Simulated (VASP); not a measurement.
# CaCdSO: structure and properties in VASP, part 2 of 9

Aim: relax CaCdSO, then compute properties on the relaxed cell. The cell is invented: it takes the structure of a Materials Project entry for Cd2TeS (space group 156 there), with some of its atoms replaced by other elements, volume scaled by an estimate. It may not be a known or stable phase. The atoms of the start are displaced at random from the sites of a P3m1 cell.

VASP 6.6.1, plane waves and PAW; the level of theory is named at each step.

So far, gap on the k-mesh (eV): step 3 (rough relaxation of the start cell) 0.440.

The structure was built from a prototype and need not be the compound's stable phase.

## (4) Relaxing cell and atoms (PW91)

Level of this step: PW91; plane waves and PAW (Cd, Ca_sv, S, O); invented cell (VASP).

Properties are meant for the cell that this level of theory prefers, so cell and atoms are relaxed first (ISIF = 3) until forces and stress are small; EDIFFG sets the threshold.

Input file INCAR:

```
SYSTEM = CaCdSO
PREC = Accurate
ENCUT = 520
EDIFF = 1E-06
NELM = 100
ISMEAR = -1
SIGMA = 0.05
LREAL = .FALSE.
ALGO = Normal
GGA = 91
NBANDS = 23
LORBIT = 11
LWAVE = .FALSE.
LCHARG = .FALSE.
KPAR = 2
IBRION = 2
NSW = 60
ISIF = 3
EDIFFG = -0.01
```

Input file POSCAR:

```
CaCdSO
1.0
    3.9894377942      0.0036738225      0.0079241727
   -1.9914386539      3.4478879860      0.0006127952
    0.0119988083      0.0051447410      6.6281183778
Cd Ca S O
1 1 1 1
Direct
    0.6665802320      0.3379679425      0.5223915035
    0.9975878360      0.0022273723      0.9571019966
    0.6613045121      0.3335113859      0.1454069963
    0.9974674199      0.0030802994      0.6234675037
```

Input file KPOINTS:

```
Automatic mesh
0
Gamma
8 8 4
0 0 0
```

The projector-augmented-wave data sets are Cd, Ca_sv, S and O (PBE family, release 64).

Run with:

```
$ mpirun -np 2 vasp_std
```

Log:

```text
[... set-up lines as in an earlier step ...]
 entering main loop
       N       E                     dE             d eps       ncg     rms          rms(c)
DAV:   1     0.272092528323E+03    0.27209E+03   -0.16307E+04  6072   0.138E+03
DAV:   2    -0.851697763547E+00   -0.27294E+03   -0.26166E+03  6900   0.366E+02
DAV:   3    -0.200341993144E+02   -0.19183E+02   -0.18994E+02  8130   0.919E+01
DAV:   4    -0.210446033284E+02   -0.10104E+01   -0.10091E+01 10325   0.150E+01
DAV:   5    -0.210510891756E+02   -0.64858E-02   -0.64853E-02  8024   0.140E+00    0.109E+01
DAV:   6    -0.177896503505E+02    0.32614E+01   -0.16257E+01  9182   0.455E+01    0.815E+00
DAV:   7    -0.174463328872E+02    0.34332E+00   -0.24332E+00  7806   0.107E+01    0.480E+00
DAV:   8    -0.173495445791E+02    0.96788E-01   -0.54137E-01  7726   0.529E+00    0.147E+00
DAV:   9    -0.173514875785E+02   -0.19430E-02   -0.64451E-02  7200   0.195E+00    0.483E-01
DAV:  10    -0.173521283182E+02   -0.64074E-03   -0.63030E-03  8083   0.447E-01    0.302E-01
DAV:  11    -0.173530787129E+02   -0.95039E-03   -0.13009E-03  8262   0.310E-01    0.134E-01
DAV:  12    -0.173534420249E+02   -0.36331E-03   -0.98539E-04  7286   0.190E-01    0.465E-02
DAV:  13    -0.173534792764E+02   -0.37251E-04   -0.78825E-05  7682   0.765E-02    0.287E-02
DAV:  14    -0.173534910214E+02   -0.11745E-04   -0.17206E-05  8289   0.261E-02    0.889E-03
DAV:  15    -0.173534932989E+02   -0.22776E-05   -0.37612E-06  6374   0.113E-02    0.227E-03
DAV:  16    -0.173534936323E+02   -0.33334E-06   -0.56690E-07  5436   0.457E-03
   1 F= -.17353494E+02 E0= -.17353307E+02  d E =-.173535E+02
 curvature:   0.00 expect dE= 0.000E+00 dE for cont linesearch  0.000E+00
 trial: gam= 0.00000 g(F)=  0.658E-04 g(S)=  0.288E-04 ort = 0.000E+00 (trialstep = 0.100E+01)
 search vector abs. value=  0.946E-04
 bond charge predicted
       N       E                     dE             d eps       ncg     rms          rms(c)
DAV:   1    -0.173536220644E+02   -0.12877E-03   -0.11765E-02  6198   0.868E-01    0.646E-02
DAV:   2    -0.173535865332E+02    0.35531E-04   -0.45306E-04  7585   0.187E-01    0.319E-02
DAV:   3    -0.173535687306E+02    0.17803E-04   -0.25277E-05  9005   0.456E-02    0.189E-02
DAV:   4    -0.173535633347E+02    0.53959E-05   -0.10379E-05  9356   0.245E-02    0.644E-03
DAV:   5    -0.173535627362E+02    0.59844E-06   -0.10251E-06  5050   0.889E-03
   2 F= -.17353563E+02 E0= -.17353385E+02  d E =-.691039E-04
[...]
3 F= -.17353580E+02 E0= -.17353411E+02  d E =-.864183E-04
 curvature:  -0.94 expect dE=-0.345E-04 dE for cont linesearch -0.442E-07
 trial: gam= 0.40946 g(F)=  0.123E-04 g(S)=  0.243E-04 ort =-0.211E-05 (trialstep = 0.118E+01)
 search vector abs. value=  0.508E-04
 bond charge predicted
       N       E                     dE             d eps       ncg     rms          rms(c)
DAV:   1    -0.173536899597E+02   -0.10940E-03   -0.86745E-03  6121   0.750E-01    0.664E-02
DAV:   2    -0.173536159768E+02    0.73983E-04   -0.28634E-04  7605   0.155E-01    0.346E-02
DAV:   3    -0.173535882171E+02    0.27760E-04   -0.31748E-05  7966   0.520E-02    0.176E-02
DAV:   4    -0.173535829745E+02    0.52426E-05   -0.11353E-05  9334   0.262E-02    0.621E-03
DAV:   5    -0.173535824589E+02    0.51566E-06   -0.95530E-07  4637   0.863E-03
   4 F= -.17353582E+02 E0= -.17353419E+02  d E =-.240824E-05
 trial-energy change:   -0.000002  1 .order   -0.000030   -0.000042   -0.000018
 step:   2.0278(harm=  2.0278)  dis= 0.00107  next Energy=   -17.353616 (dE=-0.363E-04)
 reached required accuracy - stopping structural energy minimisation
```

Wall time 2.1 min (2 MPI ranks of Intel Xeon 6975P-C (Granite Rapids), shared host); peak memory 0.86 GiB.

From OUTCAR (step 4):

```text
  LATTYP: Found a triclinic cell.
 ALAT       =     3.9894473556
 B/A-ratio  =     0.9980525283
 C/A-ratio  =     1.6614158915
 COS(alpha) =     0.0000793723
 COS(beta)  =     0.0037972752
 COS(gamma) =     0.4993516667

The static configuration has the point symmetry C_1 .

 Found    132 irreducible k-points:

   k-points           NKPTS =    132   k-points in BZ     NKDIM =    132   number of bands    NBANDS=     23

   dimension x,y,z NGX =    30 NGY =   30 NGZ =   50
   dimension x,y,z NGXF=    60 NGYF=   60 NGZF=  100

   ENCUT  =  520.0 eV  38.22 Ry    6.18 a.u.   7.42  7.40 12.32*2*pi/ulx,y,z

   NELECT =      34.0000    total number of electrons

 E-fermi :   0.7857

 k-point     1 :       0.0000    0.0000    0.0000
  band No.  band energies     occupation
    ...
     13      -0.2319      2.00000
     14      -0.2284      2.00000
     15      -0.1630      2.00000
     16       0.3789      1.99941
     17       0.3900      1.99927
     18       0.9155      0.13867
     19       6.3338      0.00000
     20       6.3594      0.00000
     21       6.7018      0.00000
     22       7.1259      0.00000
    ...

 k-point     2 :       0.1250   -0.0000    0.0000
  band No.  band energies     occupation
    ...
     13      -0.7431      2.00000
     14      -0.3181      2.00000
     15      -0.1550      2.00000
     16       0.0780      2.00000
     17       0.3845      1.99934
     18       1.5827      0.00000
     19       5.8673      0.00000
     20       6.3827      0.00000
     21       6.7074      0.00000
     22       7.3327      0.00000
    ...

  Total       -0.0002403      0.0163460     -0.0067987     -0.0024133     -0.0068333     -0.0060688
  in kB       -0.0042162      0.2868603     -0.1193116     -0.0423510     -0.1199201     -0.1065038
  external PRESSURE =       0.0544441 kB  Pullay stress =       0.0000000 kB

  energy-cutoff  :      520.00
  volume of cell :       91.30
      direct lattice vectors                 reciprocal lattice vectors
     3.993674926  0.004028102  0.006913298     0.250251050  0.144588366 -0.000544111
    -1.993252765  3.449895350  0.002086079    -0.000291662  0.289695536 -0.000306643
     0.010342855  0.007020343  6.622496238    -0.000261148 -0.000242191  0.151001128

 POSITION                                       TOTAL-FORCE (eV/Angst)
 -----------------------------------------------------------------------------------
      1.99391      1.17221      3.46386        -0.000140     -0.000061      0.005739
      3.98885      0.01754      6.34798        -0.001346      0.004548     -0.000273
      1.97814      1.15528      0.96576         0.000166     -0.003523     -0.003763
      3.98408      0.01898      4.13659         0.001320     -0.000964     -0.001703
 -----------------------------------------------------------------------------------
    total drift:                                0.000079      0.000176     -0.000012

  FREE ENERGIE OF THE ION-ELECTRON SYSTEM (eV)
  ---------------------------------------------------
  free  energy   TOTEN  =       -17.3535824589 eV

  energy  without entropy=      -17.3532559290  energy(sigma->0) =      -17.35341919

 total charge
# of ion       s       p       d       tot
------------------------------------------
    1        0.362   0.224   9.592  10.178
    2        2.053   5.868   0.330   8.251
    3        1.321   2.486   0.000   3.807
    4        1.561   3.324   0.000   4.884
--------------------------------------------------
tot          5.297  11.902   9.922  27.120

[... 2 parts as in an earlier step ...]

[... 7 further parts left out ...]
```

CONTCAR:

```
CaCdSO
   1.00000000000000
     3.9936749256796538    0.0040281018972105    0.0069132977502613
    -1.9932527652138197    3.4498953504641579    0.0020860786497595
     0.0103428553781296    0.0070203425977217    6.6224962384991546
  Cd              Ca              S               O
     1     1     1     1
Direct
     0.6665824043258239    0.3379400382140063    0.5222417658186629
     0.9972965735336833    0.0019716231163757    0.9575065358663282
     0.6615469553859540    0.3338062329773829    0.1450350424794154
     0.9975140667545416    0.0030691057922343    0.6235846559355946
```

The steps of the relaxation:

```csv
step,energy less that of the first step (eV),largest force (eV/Å),pressure (GPa),volume (Å³)
1,0.0000,0.0267,0.01,91.22
2,-0.0001,0.0120,0.01,91.25
3,-0.0001,0.0112,0.01,91.27
4,-0.0001,0.0057,0.01,91.30
```

```csv
cell as run,before,after,change
a (Å),3.989,3.994,+0.1 %
b (Å),3.982,3.984,+0.1 %
c (Å),6.628,6.623,-0.1 %
α (°),90.00,89.96,-0.0 %
β (°),89.78,89.81,+0.0 %
volume (Å³/atom),22.80,22.82,+0.1 %
```

The relaxed structure:

```xyz
4
Lattice="3.9937 0.0040 0.0069 -1.9933 3.4499 0.0021 0.0103 0.0070 6.6225" Properties=species:S:1:pos:R:3 pbc="T T T"
Cd    1.9939    1.1722    3.4639
Ca    3.9889    0.0175    6.3480
S     1.9781    1.1553    0.9658
O     3.9841    0.0190    4.1366
```

This step gave:

```
irreducible k-points            : 132
Fermi energy                    : 0.7857 eV
pressure                        : 0.005444 GPa
valence top at k                : 0, 0, 0.5
SCF cycles over all ionic steps : 31
gap on the k-mesh               : 0.438 eV
least direct gap on the k-mesh  : 0.5255 eV
```

It ends with a largest force of 0.006 eV/Å and a pressure of 0.01 GPa.

[end of part 2 of 9]

[Lines on the potential files, build, host, timing and source positions are cut from VASP's logs without a mark.]

[Logs are printed without paths, hosts, clocks, repeated set-up lines and the standing remarks that a program may print on its own settings, such as how far it seeks lower states.]

[Hosts, paths, dates, database ids (printed as entryN), source tags and the programs' standing remarks are cut or masked in the printed files.]

[A measured line is paired with the nearest computed mode of its activity, which favours agreement.]

[In band tables of VASP the shares of atoms and orbitals are scaled to a sum of 1 inside the atoms' spheres.]
